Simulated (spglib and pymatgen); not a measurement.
```
CELL_PARAMETERS angstrom
      4.89937     2.82865     3.68184
     -4.89937     2.82865     3.68184
      0.00000    -5.65731     3.68184
ATOMIC_POSITIONS crystal
  Cu 0.00000 0.00000 0.00000
  Mo 0.58793 0.45394 0.77376
  Mo 0.41207 0.54606 0.22624
  Mo 0.77376 0.58793 0.45394
  Mo 0.22624 0.41207 0.54606
  Mo 0.45394 0.77376 0.58793
  Mo 0.54606 0.22624 0.41207
  Se 0.78845 0.78845 0.78845
  Se 0.21155 0.21155 0.21155
  Se 0.62229 0.87098 0.26245
  Se 0.37771 0.12902 0.73755
  Se 0.26245 0.62229 0.87098
  Se 0.73755 0.37771 0.12902
  Se 0.87098 0.26245 0.62229
  Se 0.12902 0.73755 0.37771
```

Give the reciprocal lattice vectors (with 2π) and the volume of the Brillouin zone.

rows in 1/Å:
```
 0.6412   0.3702   0.5688
-0.6412   0.3702   0.5688
 0.0000  -0.7404   0.5688
```

Zone volume 0.8102 Å⁻³.

How many irreducible k-points remain of a Γ-centred 7×7×7 mesh, with time reversal?

60 of 343.

Which high-symmetry points and path would a band plot use?

This is not unique; one that fits is the path of Hinuma et al. (seekpath, lattice type hR2): Γ–L, L–T, T–P_0, P_2–Γ, Γ–F.

```
point      k1       k2      k3
-----  ------  -------  ------
Γ      0.0000   0.0000  0.0000
L      0.5000   0.0000  0.0000
T      0.5000  -0.5000  0.5000
P_0    0.4490  -0.5510  0.4490
P_2    0.4490   0.4490  0.4490
F      0.5000  -0.5000  0.0000
```

Coordinates from mp-1104894 of the Materials Project (computed, not measured). (spglib and pymatgen; tolerance 0.01 Å.)
